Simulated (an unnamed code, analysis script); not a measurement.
Entries from a set of simulations; values are calculated unless marked as measured.

```json
{"subject": "MnSb: E(q) by the generalised Bloch theorem", "lattice_ang": [[4.15, 0.0, 0.0], [-2.075, 3.594, 0.0], [0.0, 0.0, 5.78]], "atoms": [["Mn", 0.0, 0.0, 0.0], ["Mn", 0.0, 0.0, 0.5], ["Sb", 0.3333, 0.6667, 0.25], ["Sb", 0.6667, 0.3333, 0.75]], "method": "PBEsol, PAW set soft_1 (files made for PBE); spin spirals by the generalised Bloch theorem, no spin–orbit coupling (and 2 further levels or steps)", "program": "unnamed code and analysis script 1", "settings_of_one_run": "cutoff 420 eV, 12×12×8 k-mesh, Fermi-Dirac occupations, smearing width 0.05 eV, cone angle 90 °, directions locked on, wavevectors 11, starting moments 3.43 3.43 0 0 μB", "notes": "The database entry behind the starting cell differs from later determinations by our own check (a about 0.5 % long). The program’s warnings: symmetry auto disabled. No spin model is given, since this treatment keeps to cells with one magnetic atom. States with other phases between the sublattices can lie lower than any point of this path. In doubt: the program’s search for lower states was switched off, so a lower magnetic state than those reached may exist.", "results": {"lowest_point_of_the_path": "q = 0", "highest_point": "114 meV a magnetic atom"}}
```

Measured cost of this study's runs, whether or not they are used above (unnamed code, MnSb, 4 atoms, cutoff 420 eV), on shared hosts:

| run | level | k-mesh | hardware | runs | wall time |
| --- | --- | --- | --- | --- | --- |
| SCF | PBEsol, spin-polarised | 8×8×6 | 1 thread of Arm Neoverse V2 | 2 | 16 to 17 s each |
| SCF, from a saved state | PBEsol, spin-polarised | 11×11×7 | 4 threads of Arm Neoverse V2 | 1 | 5.1 s |
| SCF, from a saved state | PBEsol, spin spiral | 12×12×8 | 2 threads of Arm Neoverse V2 | 11 | 5.6 to 10 min each |

Each time is that of one step. Some steps read the files of earlier runs, which need not all be listed here.

[Logs and program files are shortened in this print: banners, set-up blocks, solver, clock and traceback lines can be left out without a mark of their own.]

[Logs are printed without paths, hosts, clocks, repeated set-up lines and the standing remarks that a program may print on its own settings, such as how far it seeks lower states.]

[Hosts, paths, dates, database ids (printed as entryN), source tags and the programs' standing remarks are cut or masked in the printed files.]
